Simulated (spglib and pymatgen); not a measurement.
```cif
data_As8Pt8Sr4
_chemical_formula_sum 'Sr4 As8 Pt8'
_space_group_name_H-M_alt 'P21/c'
_space_group_IT_number 14
_space_group_name_Hall '-P 2ybc'
_cell_length_a 10.09418
_cell_length_b 4.52564
_cell_length_c 8.99836
_cell_angle_alpha 90.000
_cell_angle_beta 90.794
_cell_angle_gamma 90.000
loop_
_atom_site_label
_atom_site_type_symbol
_atom_site_symmetry_multiplicity
_atom_site_Wyckoff_symbol
_atom_site_fract_x
_atom_site_fract_y
_atom_site_fract_z
_atom_site_occupancy
Sr1 Sr 4 e 0.24853 0.26041 0.12628 1
As1 As 4 e 0.00058 0.75435 0.12359 1
As2 As 4 e 0.62859 0.29460 0.11370 1
Pt1 Pt 4 e 0.50216 0.32273 0.35868 1
Pt2 Pt 4 e 0.12039 0.75339 0.37426 1
```

### Question
List the strongest reflections for neutron radiation (λ = 1.5401 Å).

### Answer
Simulated powder pattern, neutron, λ = 1.5401 Å (kinematic, ideal powder, no thermal factors, coherent scattering alone; the 30 strongest lines at most, above 1 %, up to 2θ = 90°):

| 2θ (°) | d (Å) | I/Imax (%) | hkl |
|---|---|---|---|
| 17.55 | 5.047 | 29 | (200) |
| 32.99 | 2.712 | 23 | (-3 0 2) |
| 33.03 | 2.709 | 100 | (-2 1 2) |
| 33.14 | 2.700 | 69 | (310) |
| 33.33 | 2.685 | 82 | (212) |
| 33.44 | 2.677 | 42 | (302) |
| 39.79 | 2.263 | 82 | (020) |
| 40.04 | 2.249 | 100 | (004) |
| 45.56 | 1.989 | 60 | (-4 1 2) |
| 46.03 | 1.970 | 61 | (412) |
| 49.16 | 1.851 | 22 | (-5 0 2) |
| 49.38 | 1.844 | 27 | (510) |
| 52.61 | 1.738 | 37 | (-3 1 4) |
| 52.61 | 1.738 | 21 | (-3 2 2) |
| 52.93 | 1.728 | 32 | (322) |
| 53.23 | 1.719 | 23 | (314) |
| 57.72 | 1.595 | 84 | (024) |
| 62.05 | 1.494 | 31 | (-6 1 2) |
| 62.61 | 1.482 | 37 | (612) |
| 65.02 | 1.433 | 23 | (-5 2 2) |
| 65.83 | 1.417 | 22 | (514) |
| 68.13 | 1.375 | 31 | (-2 1 6) |
| 75.23 | 1.262 | 39 | (800) |
| 76.28 | 1.247 | 23 | (-4 1 6) |
| 77.30 | 1.233 | 25 | (416) |
| 82.55 | 1.167 | 24 | (326) |
| 86.42 | 1.125 | 29 | (008)+(235) |
| 88.16 | 1.107 | 30 | (-8 0 4) |
| 88.66 | 1.102 | 50 | (820) |
| 89.49 | 1.094 | 32 | (804)+(-2 2 7) |

Structure: Materials Project mp-571534, relaxed with DFT. By spglib and pymatgen, symprec 0.01 Å.
